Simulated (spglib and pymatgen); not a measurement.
# Y6OsI10: one structure

```cif
data_I10OsY6
_chemical_formula_sum 'Y6 Os1 I10'
_space_group_name_H-M_alt 'P-1'
_space_group_IT_number 2
_space_group_name_Hall '-P 1'
_cell_length_a 7.72792
_cell_length_b 9.65503
_cell_length_c 9.69431
_cell_angle_alpha 107.217
_cell_angle_beta 96.728
_cell_angle_gamma 105.004
loop_
_atom_site_label
_atom_site_type_symbol
_atom_site_symmetry_multiplicity
_atom_site_Wyckoff_symbol
_atom_site_fract_x
_atom_site_fract_y
_atom_site_fract_z
_atom_site_occupancy
Y1 Y 2 i 0.11360 0.04120 0.76180 1
Y2 Y 2 i 0.96690 0.28190 0.08230 1
Y3 Y 2 i 0.35480 0.12670 0.16970 1
Os1 Os 1 a 0.00000 0.00000 0.00000 1
I1 I 2 i 0.35090 0.45300 0.27340 1
I2 I 2 i 0.26010 0.08690 0.46180 1
I3 I 2 i 0.08590 0.37120 0.81710 1
I4 I 2 i 0.45540 0.81370 0.09280 1
I5 I 2 i 0.78450 0.26090 0.35000 1
```

Question: Compute the powder pattern for Fe Kα radiation (λ = 1.93735 Å).

Answer: Simulated powder pattern, Fe Kα, λ = 1.93735 Å (kinematic, ideal powder, no thermal factors, no anomalous dispersion; the 30 strongest lines at most, above 1 %, up to 2θ = 90°):

```
2θ (°)  d (Å)  I/Imax (%)                hkl
------  -----  ----------  -----------------
12.28   9.053          36              (001)
12.68   8.770          34              (010)
14.35   7.754          14           (0 -1 1)
15.26   7.298          13              (100)
31.15   3.608          35           (-2 1 1)
31.53   3.565          33           (1 -2 2)
31.56   3.562          33           (1 2 -1)
31.59   3.559          32              (012)
35.68   3.162         100              (201)
36.85   3.065          94           (1 1 -3)
36.91   3.060          94           (1 -3 0)
51.96   2.211          63  (3 -3 1)+(3 1 -2)
52.50   2.190          33           (1 -1 4)
52.58   2.187          33              (131)
52.91   2.174          32           (-2 2 3)
53.38   2.157          32           (0 -4 3)
63.13   1.851          12  (2 -5 2)+(-1 0 5)
64.95   1.804          15           (-4 2 2)
65.84   1.782          16           (2 -4 4)
65.91   1.781          16           (2 4 -2)
65.96   1.780          17              (024)
75.57   1.581         9.5              (402)
78.42   1.532         9.5           (2 2 -6)
78.56   1.530         9.9           (2 -6 0)
87.60   1.400         7.0           (3 -1 5)
87.69   1.398         7.0              (332)
89.60   1.375         6.6           (-3 1 6)
89.68   1.374         7.2           (0 -2 7)
89.70   1.373         6.8           (-3 5 3)
89.88   1.371         7.4              (061)
```

Coordinates from mp-28863 of the Materials Project (computed, not measured). Analysis: spglib and pymatgen, 0.01 Å.
